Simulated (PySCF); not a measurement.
Gas-phase reaction: 4 H2CSiH2 = 4 SiH2 + C4H8 (trans-2-butene)

Method: PySCF energies plus ideal-gas RRHO corrections (1 bar). † marks an energy on the PBE0/def2-TZVP geometry and frequencies; other levels use their own. CCSD(T) freezes the core. All species are closed-shell singlets. H2CSiH2: computed as isolated molecules; such fragments, hydroxides, amides, oligomers or adducts are transient or little studied in the gas. CCSD(T) isn't extrapolated to the basis-set limit.

```json
[
 {"level": "BLYP/def2-TZVP†", "ΔH°(298 K), kJ": "285"},
 {"level": "CCSD(T)/def2-SVP†", "ΔH°(298 K), kJ": "…"},
 {"level": "PBE/def2-SVP", "ΔH°(298 K), kJ": "289"},
 {"level": "PBE/def2-TZVP†", "ΔH°(298 K), kJ": "…"},
 {"level": "PBE0/def2-QZVP†", "ΔH°(298 K), kJ": "…"},
 {"level": "ωB97M-V/def2-TZVP†", "ΔH°(298 K), kJ": "258"}
]
```

Question: What belongs in the gaps?

Answer: 
- CCSD(T)/def2-SVP†, ΔH°(298 K), kJ: 222
- PBE/def2-TZVP†, ΔH°(298 K), kJ: 317
- PBE0/def2-QZVP†, ΔH°(298 K), kJ: 301
